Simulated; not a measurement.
Band gap (eV)

Cell A: MnO (R-3m), 4 atoms in the cell; spin state with PBE: moments up on 1 and down on 1 atoms, net moment 0.0 μB a cell, k-point mesh 12×12×12 on the run's own vectors. Conventional cell: a = b = 3.183 Å, c = 7.444 Å, α = β = 90.00°, γ = 120.00°.

Cell B: MnF2 (rutile, P4₂/mnm), 6 atoms in the cell; spin state with PBE: moments up on 1 and down on 1 atoms, net moment 0.0 μB a cell, k-point mesh 10×8×8 on the run's own vectors. Conventional cell: a = b = 4.9346 Å, c = 3.3215 Å, α = β = γ = 90.00°.

Computed with an electronic-structure code (plane waves, PAW), the program's default PAW set, cutoff 420 eV, 500 eV for r2SCAN. The structures are at rest with PBE; other levels are single points on them. HSE06 runs on coarser k-point meshes, which give the PBE gaps of the finer ones within 0.03 eV. Neutral cells; Fermi-Dirac smearing of at most 0.05 eV in the solids, energies taken to zero width. The lattices are those relaxed with PBE, so at other levels the solids can be strained, which adds to the spread. No structure search was made; lower ones may exist. No Hubbard U is applied. No search over spin orders was made beyond those shown. A dispersion term ran beside these levels; it doesn't touch the electrons. Gaps are highest filled to lowest empty Kohn-Sham level on the run's k-point mesh, states of defects and surfaces included; edges off the mesh make the true gap smaller, and under 0.08 eV counts as none; a gap is called direct where the least direct separation is within 0.02 eV of it.

```tsv
system	PBE	r2SCAN	HSE06
A	0.85	1.64	2.90
B	2.24	3.04	?
```

Task: Complete the blanks.

Result: 
- B, HSE06: 4.85

The program is a quantum-chemistry and plane-wave code.
